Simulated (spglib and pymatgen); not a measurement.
**Pr(FeSb₃)₄: one structure**

```
Pr(FeSb3)4
1.0
   -4.57006     4.57006     4.57006
    4.57006    -4.57006     4.57006
    4.57006     4.57006    -4.57006
Pr Fe Sb
1 4 12
Direct
  0.00000   0.00000   0.00000
  0.00000   0.00000   0.50000
  0.50000   0.50000   0.50000
  0.00000   0.50000   0.00000
  0.50000   0.00000   0.00000
  0.33523   0.17308   0.83785
  0.66477   0.82692   0.16215
  0.33523   0.49738   0.16215
  0.66477   0.50262   0.83785
  0.83785   0.33523   0.17308
  0.16215   0.66477   0.82692
  0.16215   0.33523   0.49738
  0.83785   0.66477   0.50262
  0.17308   0.83785   0.33523
  0.82692   0.16215   0.66477
  0.49738   0.16215   0.33523
  0.50262   0.83785   0.66477
```

Question: Give the reciprocal lattice vectors (with 2π) and the volume of the Brillouin zone.

Answer: rows in 1/Å:
```
0.0000  0.6874  0.6874
0.6874  0.0000  0.6874
0.6874  0.6874  0.0000
```

Zone volume 0.6497 Å⁻³.

Question: How many irreducible k-points remain of a Γ-centred 8×8×8 mesh, with time reversal?

Answer: 35 of 512.

Structure: Materials Project mp-1188509, relaxed with DFT. By spglib and pymatgen, symprec 0.01 Å.
